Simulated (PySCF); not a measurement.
Mg(Et)(GeH3) (C2H8GeMg), SMILES [CH2]([Mg][GeH3])C. Heavy atoms are numbered as in [Mg:1]([CH2:2][CH3:3])[GeH3:9]. Hydrogens are named by the atom that carries them.

Geometry optimised at B3LYP-D3(BJ)/def2-SVP. The structure was generated by enumeration; whether it is a known compound was not checked. One conformer was computed; it need not be the lowest.

Calculation: B3LYP/pcSseg-1 (PySCF).

GIAO shieldings, no solvent; atoms alike by connectivity are averaged. δ = σ(ref) − σ: ¹³C against TMS (σ = 181.3 ppm); ¹H against TMS (σ = 31.68 ppm); ⁷³Ge against GeH4 (σ = 1631.8 ppm), references at their B3LYP-D3(BJ)/def2-TZVP geometries, non-relativistic.

```
nucleus       atoms  count  δ (ppm)
-------  ----------  -----  -------
¹³C        C3 (CH3)      1     17.1
¹³C        C2 (CH2)      1      6.3
¹H         H on Ge9      3     3.10
¹H          H on C3      3     1.64
¹H          H on C2      2     0.36
⁷³Ge     Ge9 (GeH3)      1   -132.5
```
